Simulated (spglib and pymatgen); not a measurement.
```
CELL_PARAMETERS angstrom
      7.29540     0.00000     0.00000
      0.00000     4.43108     0.00000
      0.00000     0.00000     8.70539
ATOMIC_POSITIONS crystal
  Yb 0.46254 0.75000 0.17507
  Yb 0.53746 0.25000 0.82493
  Yb 0.03746 0.25000 0.67507
  Yb 0.96254 0.75000 0.32493
  Mg 0.63766 0.25000 0.44033
  Mg 0.36234 0.75000 0.55967
  Mg 0.86234 0.75000 0.94033
  Mg 0.13766 0.25000 0.05967
  Au 0.75925 0.25000 0.12876
  Au 0.24075 0.75000 0.87124
  Au 0.74075 0.75000 0.62876
  Au 0.25925 0.25000 0.37124
```

### Question
Give it as an XYZ file.

### Answer

```xyz
12
Lattice="7.2954 0.0000 0.0000 0.0000 4.4311 0.0000 0.0000 0.0000 8.7054" Properties=species:S:1:pos:R:3 pbc="T T T"
Yb     3.3744     3.3233     1.5241
Yb     3.9210     1.1078     7.1813
Yb     0.2733     1.1078     5.8767
Yb     7.0221     3.3233     2.8286
Mg     4.6520     1.1078     3.8332
Mg     2.6434     3.3233     4.8721
Mg     6.2911     3.3233     8.1859
Mg     1.0043     1.1078     0.5195
Au     5.5390     1.1078     1.1209
Au     1.7564     3.3233     7.5845
Au     5.4041     3.3233     5.4736
Au     1.8913     1.1078     3.2318
```

Structure: Materials Project mp-11080, relaxed with DFT. Analysis: spglib and pymatgen, 0.01 Å.
